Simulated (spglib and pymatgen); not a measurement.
Space group Pnma (No. 62); a = 8.7649 Å, b = 4.2395 Å, c = 10.7007 Å, α = β = γ = 90.00°

```csv
atom,site,symmetry,x,y,z
Sn,4c,.m.,0.1152,0.7500,0.1655
Br,4c,.m.,0.1658,0.2500,0.9502
Br,4c,.m.,0.4878,0.2500,0.1865
```

Q: Describe the stacking of atomic layers parallel to (100) and the surface mesh of an ideal cut.

A: Surface mesh 4.240 Å × 10.701 Å, angle 90.0°, area 45.37 Å². The stacking repeats (up to a lateral shift) every 8.765 Å. Layers (atoms within 0.1 Å grouped), per mesh:

```
layer  height (Å)  atoms  gap to next (Å)
-----  ----------  -----  ---------------
1            0.00     Br             0.44
2            0.44     Sn             0.90
3            1.35     Br             0.21
4            1.56     Br             0.90
5            2.46     Sn             0.44
6            2.91     Br             1.48
7            4.38     Br             0.44
8            4.83     Sn             0.90
9            5.73     Br             0.21
10           5.94     Br             0.90
11           6.85     Sn             0.44
12           7.29     Br             1.48
```

Structure: Materials Project mp-29862, relaxed with DFT. By spglib and pymatgen, symprec 0.01 Å.
